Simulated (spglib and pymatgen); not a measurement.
Space group P4/nmm, origin choice 1 (No. 129); a = 3.8067 Å, b = 3.8067 Å, c = 8.7617 Å, α = 90.00°, β = 90.00°, γ = 90.00°

| atom | site | symmetry | x | y | z |
|---|---|---|---|---|---|
| Ho | 2c | 4mm | 0.5000 | 0.0000 | 0.1277 |
| Br | 2c | 4mm | 0.0000 | 0.5000 | 0.3165 |
| O | 2a | -4m2 | 0.0000 | 0.0000 | 0.0000 |

Question: Do the factor-group analysis of the Γ-point phonons.

Answer: Point group 4/mmm, 6 atoms in the primitive cell, 18 modes. Γ = 2A1g + B1g + 3Eg + 3A2u + 3Eu. Acoustic: A2u + Eu. IR active: 2A2u + 2Eu. Raman active: 2A1g + B1g + 3Eg. Silent: none. (Labels as in phonopy's character tables, standard setting.)

Coordinates from mp-1178160 of the Materials Project (computed, not measured). Worked out with spglib and pymatgen to 0.01 Å.
